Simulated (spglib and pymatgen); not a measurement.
Space group P2₁/m (No. 11); a = 10.279 Å, b = 4.499 Å, c = 10.312 Å, α = 90.00°, β = 117.34°, γ = 90.00°

```tsv
atom	site	symmetry	x	y	z
Ce	2e	m	0.5979	0.2500	0.2907
Ce	2e	m	0.9539	0.2500	0.2077
In	2e	m	0.1175	0.2500	0.5744
In	2e	m	0.4061	0.7500	0.0386
In	2e	m	0.3531	0.2500	0.4446
In	2e	m	0.2279	0.2500	0.1011
Pt	2e	m	0.3776	0.7500	0.2963
Pt	2e	m	0.1590	0.7500	0.4220
Pt	2e	m	0.2933	0.2500	0.8670
Pt	2e	m	0.0720	0.7500	0.1023
```

Problem. List all atoms of the conventional cell.

Solution. 20 atoms, in fractional coordinates:

```
atom       x       y       z
----  ------  ------  ------
Ce    0.4021  0.7500  0.7093
Ce    0.5979  0.2500  0.2907
Ce    0.0461  0.7500  0.7923
Ce    0.9539  0.2500  0.2077
In    0.1175  0.2500  0.5744
In    0.8825  0.7500  0.4256
In    0.4061  0.7500  0.0386
In    0.5939  0.2500  0.9614
In    0.3531  0.2500  0.4446
In    0.6469  0.7500  0.5554
In    0.2279  0.2500  0.1011
In    0.7721  0.7500  0.8989
Pt    0.3776  0.7500  0.2963
Pt    0.6224  0.2500  0.7037
Pt    0.1590  0.7500  0.4220
Pt    0.8410  0.2500  0.5780
Pt    0.2933  0.2500  0.8670
Pt    0.7067  0.7500  0.1330
Pt    0.0720  0.7500  0.1023
Pt    0.9280  0.2500  0.8977
```

Coordinates from mp-602328 of the Materials Project (computed, not measured). By spglib and pymatgen, symprec 0.01 Å.
